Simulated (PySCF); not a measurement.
FH2Sb. Atoms are numbered in the order given.

```xyz
4

Sb     0.2731     0.0491     0.0000
H      0.4433    -1.1491     1.2165
H      0.4433    -1.1491    -1.2165
F     -1.6459    -0.0227     0.0000
```
Charge 0, spin multiplicity 1.

The structure is a stationary point at PBE0-D3(BJ)/def2-TZVP. The def2 effective core potentials stand for the cores of Sb; spin–orbit coupling is left out.

Method: PBE0-D3(BJ)/def2-TZVP (PySCF).

Frequencies are harmonic and unscaled.

Q: Estimate the vibrational spectrum. (The exact figures need the calculation; the answer reports its results.)

A: 
```tsv
mode	ν (cm⁻¹)	IR (km/mol)	Raman (Å⁴/amu)	depolarisation	moving atoms (share of kinetic energy)
1	610	96.8	7.6	0.52	F 84 %, Sb 14 %
2	644	6.2	24.1	0.75	H 95 %
3	676	17.3	22.8	0.74	H 92 %
4	846	40.8	31.9	0.74	H 99 %
5	1945	171.8	264.7	0.11	H 99 %
6	1951	202.6	184.2	0.75	H 99 %
```
